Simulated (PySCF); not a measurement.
Gas-phase reaction: 6 SiH₃ + 2 SiCl₄ → i-Si₄H₁₀ + 4 SiH₂Cl₂

Method: PySCF energies plus ideal-gas RRHO corrections (1 bar). † marks an energy on the PBE0/def2-TZVP geometry and frequencies; other levels use their own. MP2 and CCSD(T) freeze the core. 6-31G* has spherical d functions here. Open shells (unrestricted): SiH₃ (multiplicity 2); the rest are closed-shell singlets. MP2 isn't extrapolated to the basis-set limit. CCSD(T) isn't extrapolated to the basis-set limit.

| level | ΔH°(298 K), kJ |
|---|---|
| CCSD(T)/def2-SVP† | -884 |
| HF/6-31G* | (withheld) |
| HF/def2-TZVP† | (withheld) |
| M06-2X/def2-TZVP† | -931 |
| MP2/def2-TZVPP† | (withheld) |
| PBE/def2-TZVP† | -922 |
| PBE0/def2-TZVP | -932 |
| LDA/def2-TZVP† | (withheld) |
| ωB97M-V/def2-TZVP† | -981 |

**Question.** Some entries are withheld; supply them.

**Answer.** 
- HF/6-31G*, ΔH°(298 K), kJ: -743
- HF/def2-TZVP†, ΔH°(298 K), kJ: -721
- MP2/def2-TZVPP†, ΔH°(298 K), kJ: -946
- LDA/def2-TZVP†, ΔH°(298 K), kJ: -1041
